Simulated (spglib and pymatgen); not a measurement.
## Ca2MnRuO6: one structure

```yaml
crystal:
  lattice:
    - [5.51413, 0.00000, 0.00000]
    - [0.00000, 5.67401, 0.00000]
    - [-5.41386, 0.00000, 7.53623]
  atoms:
    - { symbol: Ca, position: [0.26166, 0.44447, 0.25051] }
    - { symbol: Ca, position: [0.73834, 0.55553, 0.74949] }
    - { symbol: Ca, position: [0.73834, 0.94447, 0.24949] }
    - { symbol: Ca, position: [0.26166, 0.05553, 0.75051] }
    - { symbol: Mn, position: [0.00000, 0.00000, 0.00000] }
    - { symbol: Mn, position: [0.00000, 0.50000, 0.50000] }
    - { symbol: Ru, position: [0.50000, 0.00000, 0.50000] }
    - { symbol: Ru, position: [0.50000, 0.50000, 0.00000] }
    - { symbol: O, position: [0.64397, 0.71277, 0.45192] }
    - { symbol: O, position: [0.35603, 0.28723, 0.54808] }
    - { symbol: O, position: [0.35603, 0.21277, 0.04808] }
    - { symbol: O, position: [0.64397, 0.78723, 0.95192] }
    - { symbol: O, position: [0.74156, 0.30509, 0.95228] }
    - { symbol: O, position: [0.25844, 0.69491, 0.04772] }
    - { symbol: O, position: [0.25844, 0.80509, 0.54772] }
    - { symbol: O, position: [0.74156, 0.19491, 0.45228] }
    - { symbol: O, position: [0.15195, 0.02990, 0.24666] }
    - { symbol: O, position: [0.84805, 0.97010, 0.75334] }
    - { symbol: O, position: [0.84805, 0.52990, 0.25334] }
    - { symbol: O, position: [0.15195, 0.47010, 0.74666] }
```

Q: Write the same structure as an XYZ file.

A: 
```xyz
20
Lattice="5.5141 0.0000 0.0000 0.0000 5.6740 0.0000 -5.4139 0.0000 7.5362" Properties=species:S:1:pos:R:3 pbc="T T T"
Ca     0.0866     2.5219     1.8879
Ca     0.0137     3.1521     5.6483
Ca     2.7206     5.3589     1.8802
Ca    -2.6203     0.3151     5.6560
Mn     0.0000     0.0000     0.0000
Mn    -2.7069     2.8370     3.7681
Ru     0.0501     0.0000     3.7681
Ru     2.7571     2.8370     0.0000
O      1.1043     4.0443     3.4058
O     -1.0040     1.6297     4.1305
O      1.7029     1.2073     0.3623
O     -1.6026     4.4668     7.1739
O     -1.0664     1.7311     7.1766
O      1.1667     3.9429     0.3596
O     -1.5402     4.5681     4.1277
O      1.6405     1.1059     3.4085
O     -0.4975     0.1697     1.8589
O      0.5978     5.5044     5.6773
O      3.3047     3.0067     1.9092
O     -3.2044     2.6674     5.6270
```

Coordinates from mp-1227575 of the Materials Project (computed, not measured). (spglib and pymatgen; tolerance 0.01 Å.)
